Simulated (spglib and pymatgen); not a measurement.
# Er$_{5}$Si$_{3}$ structure problem

Space group P6₃/mcm (No. 193); a = b = 8.3221 Å, c = 6.2737 Å, α = β = 90.00°, γ = 120.00°

```csv
atom,site,symmetry,x,y,z
Er,6g,m2m,0.2423,0.2423,0.7500
Er,4d,3.2,0.3333,0.6667,0.0000
Si,6g,m2m,0.3942,0.3942,0.2500
```

**Question.** Compute the powder pattern for Cu Kα radiation (λ = 1.54184 Å).

**Answer.** Simulated powder pattern, Cu Kα, λ = 1.54184 Å (kinematic, ideal powder, no thermal factors, no anomalous dispersion; the 30 strongest lines at most, above 1 %, up to 2θ = 90°):

| 2θ (°) | I/Imax (%) | hkl |
|---|---|---|
| 21.35 | 12 | (1 1 -2 0) |
| 24.71 | 36 | (2 0 -2 0) |
| 25.69 | 50 | (1 1 -2 1) |
| 28.45 | 6.7 | (0002) |
| 31.09 | 55 | (1 0 -1 2) |
| 32.88 | 53 | (2 1 -3 0) |
| 35.85 | 93 | (1 1 -2 2) |
| 35.94 | 100 | (2 1 -3 1) |
| 37.43 | 39 | (3 0 -3 0) |
| 48.73 | 9.6 | (1 1 -2 3) |
| 52.80 | 30 | (2 2 -4 2) |
| 54.43 | 16 | (3 1 -4 2) |
| 55.39 | 29 | (2 1 -3 3) |
| 55.58 | 7.3 | (3 2 -5 0) |
| 57.66 | 17 | (3 2 -5 1) |
| 58.71 | 23 | (4 1 -5 0) |
| 58.88 | 12 | (0004) |
| 59.13 | 33 | (4 0 -4 2) |
| 68.95 | 6.8 | (4 2 -6 0) |
| 69.11 | 13 | (2 1 -3 4) |
| 69.39 | 8.4 | (3 3 -6 1) |
| 71.89 | 11 | (3 0 -3 4) |
| 72.11 | 11 | (5 0 -5 2) |
| 72.94 | 8.7 | (3 2 -5 3) |
| 74.85 | 12 | (3 3 -6 2) |
| 74.91 | 6.8 | (5 1 -6 1) |
| 85.13 | 8.7 | (2 1 -3 5) |
| 85.56 | 6.8 | (5 2 -7 1) |
| 86.82 | 7.0 | (6 0 -6 2) |
| 87.92 | 16 | (4 1 -5 4) |

Structure: Materials Project mp-31167, relaxed with DFT. (spglib and pymatgen; tolerance 0.01 Å.)
